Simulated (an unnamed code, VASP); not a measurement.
# Cross-check of AsAu3 between VASP and the unnamed code, part 2 of 2

Wanted: the spread between two codes on one cell, functional and k mesh. The cell is generated by rule, not measured, and may not be a known phase. Of the first pair: The two relaxations start from unlike cells of this crystal (the structure described is the unnamed code's start), so only their ends are compared.

VASP 6.6.1 and the unnamed code.

So far: The structure; the unnamed code: relaxation of cell and atoms, PBEsol, pair 1; VASP: relaxation of cell and atoms, PBEsol, pair 1; Differences.

### Step 5. The unnamed code: relaxation of cell and atoms, PBEsol, pair 2

Level of this step: the unnamed code beside VASP: Kohn-Sham DFT, plane waves, PBEsol (unnamed code).

The relaxed volume is the usual yardstick between codes: in a stiff, nearly cubic crystal its relative difference is about their pressure difference at one cell divided by the bulk modulus. Its start cell is another than that of the pair before, and may be another structure of the material.

The cell is taken from a series of runs on this material, whose earlier steps may have relaxed, scaled, displaced or heated it; both programs get it as it stands.

File input.yaml:

```yaml
crystal:
  lattice:
    - [0.0, 3.276582102, 3.276582102]
    - [3.276582102, 0.0, 3.276582102]
    - [3.276582102, 3.276582102, 0.0]
  atoms:
    - { symbol: As, position: [0.0, 0.0, 0.0] }
    - { symbol: Au, position: [0.25, 0.25, 0.25] }
    - { symbol: Au, position: [0.75, 0.75, 0.75] }
    - { symbol: Au, position: [0.5, 0.5, 0.5] }
kpoints:
  mp_grid: { grid: [10, 10, 10] }
hamiltonian:
  xc: pbesol
  pseudopotentials: { kind: nc }
scf:
  occupations: { method: gaussian, width: 0.1 }
output:
  forces: true
  stress: true
  eigenvalues: true
relax:
  adjacent_minimum: "off"
  f_tol: 0.005
  max_steps: 80
  cell: { stress_tol: 0.05 }
```

Started as:

```
> dft run input.yaml --threads 4 --pin off --max-ram 7168MiB --backend cpu --events-out ev --progress --plain --runs-dir out
```

Numbers of over 12 decimals in the logs are rounded to 6 here.

Log:

```text
[...]
Crystal: 4 atoms, lattice volume = 70.355 Å³
Basis set: ecut = 1142.878222 eV, 6183 PW (Γ), exchange–correlation on 108×108×108 points (8 copies of the dense FFT grid, shifted against one another)
Bands: 44, of which v1, the nominal top of the filled ones, is band 36 counted from 1 (35 counted from 0)
Symmetry: 48 space group operations
[...]
k-points: 47 of 1000
[...]
--- Relaxed structure (3 steps of the walk, 2 accepted, 1 SCFs on fresh bases) ---
[...]
cell:  # Å, volume = 70.1598 Å³
    - [0, 3.273554, 3.273554]
    - [3.273554, 0, 3.273554]
    - [3.273554, 3.273554, 0]
  atoms:
    - { symbol: As, position: [0, 0, 0] }
    - { symbol: Au, position: [0.25, 0.25, 0.25] }
    - { symbol: Au, position: [0.750000, 0.750000, 0.750000] }
    - { symbol: Au, position: [0.5, 0.5, 0.5] }
[key lines of the parts left out:]
SCF converged after 3 iterations
Free energy (F): -14916.365769 eV
Fermi energy:    18.737622 eV
P = ⅓ Tr σ = -0.0051 GPa (-0.051 kbar)
```

Wall time 80 s (4 threads of Arm Neoverse V2, overloaded host).

### Step 6. VASP: relaxation of cell and atoms, PBEsol, pair 2

The same cell, functional, mesh and smearing now go to VASP, with its own data sets.

File INCAR:

```
SYSTEM = AsAu3
PREC = Accurate
ENCUT = 500
EDIFF = 1E-07
NELM = 120
ISMEAR = 0
SIGMA = 0.1
LREAL = .FALSE.
ALGO = Normal
GGA = PS
NBANDS = 25
LASPH = .TRUE.
LORBIT = 11
LWAVE = .FALSE.
LCHARG = .FALSE.
ISIF = 3
IBRION = 2
NSW = 80
EDIFFG = -0.005
GGA_COMPAT = .FALSE.
NELMIN = 4
KPAR = 2
```

File POSCAR:

```
AsAu3
1.0
    0.0000000000      3.2765820000      3.2765820000
    3.2765820000      0.0000000000      3.2765820000
    3.2765820000      3.2765820000      0.0000000000
As Au
1 3
Direct
    0.0000000000      0.0000000000      0.0000000000
    0.2500000000      0.2500000000      0.2500000000
    0.7500000000      0.7500000000      0.7500000000
    0.5000000000      0.5000000000      0.5000000000
```

File KPOINTS:

```
Automatic mesh
0
Gamma
10 10 10
0 0 0
```

The projector-augmented-wave data sets are As and Au (PBE family, release 64).

Started as:

```
> mpirun -np 2 vasp_std
```

Log:

```text
[banner, memory and clock lines left out]
running    2 mpi-ranks, on    1 nodes
[...]
[... a notice as in an earlier step ...]

 LDA part: xc-table for (Slater+PW92), standard interpolation
 POSCAR, INCAR and KPOINTS ok, starting setup
[...]
entering main loop
       N       E                     dE             d eps       ncg     rms          rms(c)
DAV:   1     0.208466311146E+03    0.20847E+03   -0.19048E+04  2350   0.141E+03
DAV:   2    -0.114978484291E+02   -0.21996E+03   -0.21246E+03  2651   0.292E+02
DAV:   3    -0.172083148595E+02   -0.57105E+01   -0.56238E+01  2725   0.444E+01
DAV:   4    -0.172494137437E+02   -0.41099E-01   -0.41038E-01  2531   0.387E+00
[...]
DAV:  12    -0.159965437762E+02   -0.17246E-05   -0.84825E-06  2432   0.137E-02    0.311E-03
DAV:  13    -0.159965438774E+02   -0.10119E-06   -0.26885E-07  2105   0.428E-03    0.174E-03
DAV:  14    -0.159965438753E+02    0.21432E-08   -0.46572E-08  1220   0.121E-03
   1 F= -.15996544E+02 E0= -.15993120E+02  d E =-.159965E+02
[...]
DAV:   7    -0.159964252141E+02   -0.14199E-06   -0.26793E-07  2248   0.338E-03    0.146E-03
DAV:   8    -0.159964253079E+02   -0.93798E-07   -0.38015E-08  1208   0.158E-03
   2 F= -.15996425E+02 E0= -.15993047E+02  d E =0.118567E-03
 trial-energy change:    0.000119  1 .order    0.000132   -0.000866    0.001131
 step:   0.4439(harm=  0.4338)  dis= 0.00000  next Energy=   -15.996737 (dE=-0.194E-03)
[...]
N       E                     dE             d eps       ncg     rms          rms(c)
DAV:   1    -0.160007704150E+02   -0.43452E-02   -0.71054E-02  2358   0.213E+00    0.392E-01
DAV:   2    -0.159969286394E+02    0.38418E-02   -0.12296E-02  2364   0.893E-01    0.177E-01
DAV:   3    -0.159967662241E+02    0.16242E-03   -0.48959E-04  2373   0.126E-01    0.117E-01
DAV:   4    -0.159967375906E+02    0.28634E-04   -0.14980E-04  2359   0.512E-02    0.401E-02
DAV:   5    -0.159967367227E+02    0.86789E-06   -0.13052E-05  2387   0.236E-02    0.154E-02
DAV:   6    -0.159967360712E+02    0.65152E-06   -0.25712E-06  2462   0.119E-02    0.160E-03
DAV:   7    -0.159967360390E+02    0.32258E-07   -0.73872E-08  1339   0.188E-03
   3 F= -.15996736E+02 E0= -.15993332E+02  d E =-.192164E-03
[...]
reached required accuracy - stopping structural energy minimisation
```

Parts of OUTCAR (step 6):

```text
  Total        0.0035965      0.0035965      0.0035965      0.0000000      0.0000000      0.0000000
  in kB        0.0821072      0.0821072      0.0821072      0.0000000      0.0000000      0.0000000
  external PRESSURE =       0.0821072 kB  Pullay stress =       0.0000000 kB

 POSITION                                       TOTAL-FORCE (eV/Angst)
 -----------------------------------------------------------------------------------
      0.00000      0.00000      0.00000        -0.000000     -0.000000     -0.000000
      1.63693      1.63693      1.63693         0.000000      0.000000     -0.000000
      4.91080      4.91080      4.91080        -0.000000      0.000000      0.000000
      3.27387      3.27387      3.27387        -0.000000     -0.000000     -0.000000
 -----------------------------------------------------------------------------------
    total drift:                                0.000000      0.000000      0.000000

  FREE ENERGIE OF THE ION-ELECTRON SYSTEM (eV)
  ---------------------------------------------------
  free  energy   TOTEN  =       -15.9967360390 eV

  energy  without entropy=      -15.9899289554  energy(sigma->0) =      -15.99333250

[... 1 part as in an earlier step ...]

[... 3 further parts left out ...]
[key lines of the parts left out:]
E-fermi :   8.8506
```

### Step 7. Differences

What differs besides the data sets and the points named for the pairs above, as far as they apply: the data sets hold 72 valence electrons in the unnamed code (on norm-conserving files, of PseudoDojo where its log says so) and 38 in VASP. Total energies have different zeros and are not compared.

The two programs side by side:

```csv
quantity,unnamed code,VASP,difference
volume (Å³),70.16,70.18,-0.03 %
"edge a after relaxation, in the typed setting (Å)",4.630,4.630,-0.01 %
```

### Step 8. Results

```
difference in volume (relaxation of cell and atoms, PBEsol, pair 1) : -0.016 %
difference in volume (relaxation of cell and atoms, PBEsol, pair 2) : -0.029 %
```

In words: The difference in volume is -0.029 % (relaxation of cell and atoms, PBEsol, pair 2), within the 1.2 % picked in this series as the mark of a large difference, as far as the stopping tolerances let one tell. The data sets hold unlike numbers of valence electrons (72 in the unnamed code and 38 in VASP), so part of the differences may come from the potentials. 1 further pair of this series is not shown here. Such differences can come from data sets, numerical settings and the points named under the comparisons, not from the functional's error against experiment.

[Lines on the potential files, build, host, timing and source positions are cut from VASP's logs without a mark.]

[Logs are printed without paths, hosts, clocks, repeated set-up lines and the standing remarks that a program may print on its own settings, such as how far it seeks lower states.]

[Hosts, paths, dates, database ids (printed as entryN), source tags and the programs' standing remarks are cut or masked in the printed files.]

[VASP runs that did not converge can be left out without a line of their own.]
